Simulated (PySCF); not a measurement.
Gas-phase reaction: 2 InCl2 + Br2 ⇌ 2 InBr + 2 Cl2

Energies from PySCF (xtb for GFN2), thermal terms from the rigid-rotor harmonic-oscillator model, ideal gas at 1 bar. † marks an energy on the PBE0/def2-TZVP geometry and frequencies; other levels use their own. CCSD(T) freezes the core. Open shells (unrestricted): InCl2 (multiplicity 2); the rest are closed-shell singlets. GFN2 has no spin-polarisation term. In: scalar-relativistic def2 core potential, no spin-orbit coupling. Br: all electrons, no relativistic terms. InCl2: computed as isolated molecules; such fragments, hydroxides, amides, oligomers or adducts are transient or little studied in the gas. CCSD(T) isn't extrapolated to the basis-set limit.

BLYP/def2-TZVP† gives ΔH°(298 K) = 126 kJ.

Question: What do GFN2-xTB, CCSD(T)/def2-SVP†, ωB97M-V/def2-TZVP† give?

Answer: GFN2-xTB: 82 kJ; CCSD(T)/def2-SVP†: 196 kJ; ωB97M-V/def2-TZVP†: 171 kJ. For scale, ΔH°(298 K) is 126 kJ at this level, 171 kJ at ωB97M-V/def2-TZVP†, and runs from 82 to 247 kJ over the 18 levels computed.
